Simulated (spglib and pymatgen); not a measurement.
Space group Pnma (No. 62); a = 12.475 Å, b = 5.805 Å, c = 7.385 Å, α = β = γ = 90.00°

| atom | site | symmetry | x | y | z |
|---|---|---|---|---|---|
| Ba | 4c | .m. | 0.0938 | 0.7500 | 0.0684 |
| Sm | 4c | .m. | 0.0742 | 0.2500 | 0.3952 |
| Sm | 4c | .m. | 0.2873 | 0.2500 | 0.1117 |
| Cu | 4c | .m. | 0.1610 | 0.2500 | 0.7813 |
| O | 4c | .m. | 0.0979 | 0.2500 | 0.0786 |
| O | 8d | 1 | 0.2279 | 0.5068 | 0.3505 |
| O | 8d | 1 | 0.0678 | 0.0098 | 0.6652 |

Compute the powder pattern for Cu Kα radiation (λ = 1.54184 Å).

Simulated powder pattern, Cu Kα, λ = 1.54184 Å (kinematic, ideal powder, no thermal factors, no anomalous dispersion; the 30 strongest lines at most, above 1 %, up to 2θ = 90°):

```
2θ (°)  d (Å)  I/Imax (%)    hkl
------  -----  ----------  -----
19.45   4.564         6.7  (011)
25.15   3.541         7.5  (102)
29.05   3.074         100  (311)
29.55   3.023          62  (112)
30.80   2.903          46  (020)
31.13   2.873          21  (401)
32.11   2.787         9.9  (212)
32.59   2.747         6.7  (410)
34.84   2.575         7.3  (411)
36.02   2.493         7.7  (312)
38.07   2.364         6.2  (501)
39.35   2.290          13  (203)
39.77   2.266          10  (013)
40.17   2.245         8.5  (122)
43.53   2.079         6.9  (600)
44.36   2.042          30  (421)
45.33   2.001          13  (322)
47.03   1.932          11  (403)
49.36   1.846         5.1  (004)
50.78   1.798          12  (223)
53.70   1.707          17  (331)
54.00   1.698          12  (132)
57.28   1.609          14  (423)
59.78   1.547          14  (712)
60.21   1.537         5.4  (622)
60.41   1.532         9.5  (414)
64.17   1.451         8.6  (040)
69.44   1.354         8.9  (315)
77.22   1.235         7.1  (732)
86.04   1.130         5.3  (335)
```

The structure is the DFT-relaxed one (GGA, GGA+U or r2SCAN) of Materials Project entry mp-21568. Analysis: spglib and pymatgen, 0.01 Å.
